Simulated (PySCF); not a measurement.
Gas-phase reaction: borazine + 6 H ⇌ 3 BH₂ + 3 NH₂

Computed with PySCF and rigid-rotor harmonic-oscillator thermochemistry at 1 bar. S°(298 K) at PBE0/def2-TZVP differs from the NASA 1993 table for BH₂ (+14 J/mol/K); whether the harmonic model or the table's entry is off was not settled. † marks an energy on the PBE0/def2-TZVP geometry and frequencies; other levels use their own. MP2 freezes the core. Open shells (unrestricted): H (multiplicity 2), BH₂ (multiplicity 2), NH₂ (multiplicity 2); the rest are closed-shell singlets. MP2 isn't extrapolated to the basis-set limit; its ΔH°(298 K) is 911.8 kJ in def2-SVP and 829.6 kJ in def2-TZVPP. The harmonic model lacks anharmonicity and excited electronic states, which grow with temperature; levels with a mode under 35 cm⁻¹ are left out.

ΔH° and ΔS° at 298 K: HF/def2-TZVP† 563 kJ, 191 J/K; MP2/def2-SVP† 912 kJ, 191 J/K; MP2/def2-TZVPP† 830 kJ, 191 J/K; PBE/def2-SVP 873 kJ, 193 J/K; PBE0/def2-SVP† 838 kJ, 191 J/K.

### Question
With the heat capacities included, give log10 K (1 bar) at 600, 1200, 1600, 1800, 2500 K from HF/def2-TZVP†, MP2/def2-SVP†, MP2/def2-TZVPP†, PBE/def2-SVP, PBE0/def2-SVP†.

### Answer
| T (K) | HF/def2-TZVP† | MP2/def2-SVP† | MP2/def2-TZVPP† | PBE/def2-SVP | PBE0/def2-SVP† |
|---|---|---|---|---|---|
| 600 | -39.4 | -69.8 | -62.6 | -66.3 | -63.4 |
| 1200 | -16.2 | -31.4 | -27.8 | -29.6 | -28.2 |
| 1600 | -10.8 | -22.2 | -19.5 | -20.9 | -19.8 |
| 1800 | -9.1 | -19.3 | -16.9 | -18.1 | -17.1 |
| 2500 | -5.6 | -12.8 | -11.1 | -12.0 | -11.3 |
